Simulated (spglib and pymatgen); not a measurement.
GdTaO$_{4}$ in P2/c

Space group P2/c (No. 13); a = 5.1714 Å, b = 5.5114 Å, c = 5.3627 Å, α = γ = 90.00°, β = 96.64°

```csv
atom,site,symmetry,x,y,z
Gd,2e,2,0.0000,0.2345,0.7500
Ta,2f,2,0.5000,0.3080,0.2500
O,4g,1,0.7293,0.4377,0.0086
O,4g,1,0.2535,0.0861,0.1031
```

Question: Expand the sites to the full conventional cell.

Answer: 12 atoms, in fractional coordinates:

| atom | x | y | z |
|---|---|---|---|
| Gd | 0.0000 | 0.2345 | 0.7500 |
| Gd | 0.0000 | 0.7655 | 0.2500 |
| Ta | 0.5000 | 0.3080 | 0.2500 |
| Ta | 0.5000 | 0.6920 | 0.7500 |
| O | 0.2707 | 0.4377 | 0.4914 |
| O | 0.2707 | 0.5623 | 0.9914 |
| O | 0.7293 | 0.4377 | 0.0086 |
| O | 0.7293 | 0.5623 | 0.5086 |
| O | 0.2535 | 0.0861 | 0.1031 |
| O | 0.2535 | 0.9139 | 0.6031 |
| O | 0.7465 | 0.0861 | 0.3969 |
| O | 0.7465 | 0.9139 | 0.8969 |

The structure is the DFT-relaxed one (GGA, GGA+U or r2SCAN) of Materials Project entry mp-4875. Worked out with spglib and pymatgen to 0.01 Å.
